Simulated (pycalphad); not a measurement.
Phase fractions of Mg-0.48Cu-0.85Cr-0.42Al (at.%)

CALPHAD calculation (pycalphad, COST 507 light-alloy database (1999)), 1 atm. No gas phase is included, though pure Mg would boil below 1650 K. These are 1990s assessments: newer ones move some temperatures and phases. The system is extrapolated from its subsystems; higher-order compounds may be missing. Amounts are mole fractions of atoms. Kinetics are ignored, which matters at the lower temperatures.

| T (K) | liquid | bcc | hcp | LAVES_C15 | CUMG2 | ALCR2 |
|---|---|---|---|---|---|---|
| 1650 | 0.993 | 0.007 | - | - | - | - |
| 1600 | 0.993 | 0.007 | - | - | - | - |
| 1550 | 0.992 | 0.008 | - | - | - | - |
| 1500 | 0.992 | 0.008 | - | - | - | - |
| 1450 | 0.992 | 0.008 | - | - | - | - |
| 1400 | 0.991 | 0.009 | - | - | - | - |
| 1350 | 0.991 | 0.009 | - | - | - | - |
| 1300 | 0.991 | 0.009 | - | - | - | - |
| 1250 | 0.991 | 0.009 | - | - | - | - |
| 1200 | 0.991 | 0.009 | - | - | - | - |
| 1150 | 0.991 | 0.009 | - | - | - | - |
| 1100 | 0.991 | 0.009 | - | - | - | - |
| 1050 | 0.991 | 0.009 | - | - | - | - |
| 1000 | 0.990 | 0.010 | - | - | - | - |
| 950 | 0.990 | 0.010 | - | - | - | - |
| 900 | 0.201 | 0.010 | 0.788 | - | - | - |
| 850 | 0.059 | 0.010 | 0.931 | - | - | - |
| 800 | 0.035 | 0.011 | 0.954 | - | - | - |
| 750 | - | 0.010 | 0.980 | 0.009 | 0.001 | - |
| 700 | - | 0.010 | 0.980 | 0.009 | trace | - |
| 650 | - | 0.010 | 0.979 | 0.010 | trace | - |
| 600 | - | 0.010 | 0.979 | 0.010 | trace | - |
| 550 | - | 0.011 | 0.979 | 0.010 | 0.001 | - |
| 500 | - | 0.001 | 0.973 | - | 0.014 | 0.012 |
| 450 | - | trace | 0.973 | - | 0.014 | 0.012 |
| 400 | - | trace | 0.973 | - | 0.014 | 0.012 |
| 350 | - | trace | 0.973 | - | 0.014 | 0.012 |

Database names, with the compositions (at.%) that they take in these runs: LAVES_C15: Cu 46 Mg 33 Al 19-21; CUMG2: Mg 67 Cu 33; ALCR2: Cr 67 Al 33.
